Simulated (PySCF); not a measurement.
Gas-phase reaction: 4 HF + C4H8 (cyclic) = 2 CH3CHF2 + 4 H

Method: PySCF energies plus ideal-gas RRHO corrections (1 bar). † marks an energy on the PBE0/def2-TZVP geometry and frequencies. MP2 freezes the core. Open shells (unrestricted): H (multiplicity 2); the rest are closed-shell singlets. MP2 isn't extrapolated to the basis-set limit.

ωB97X-V/def2-TZVP† gives ΔH°(298 K) = 840 kJ.

**Question.** What do PBE/def2-TZVP†, MP2/def2-SVP†, ωB97M-V/def2-TZVP† give?

**Answer.** PBE/def2-TZVP†: 824 kJ; MP2/def2-SVP†: 790 kJ; ωB97M-V/def2-TZVP†: 859 kJ. For scale, ΔH°(298 K) is 840 kJ at this level, 859 kJ at ωB97M-V/def2-TZVP†, and runs from 519 to 897 kJ over the 19 levels computed.
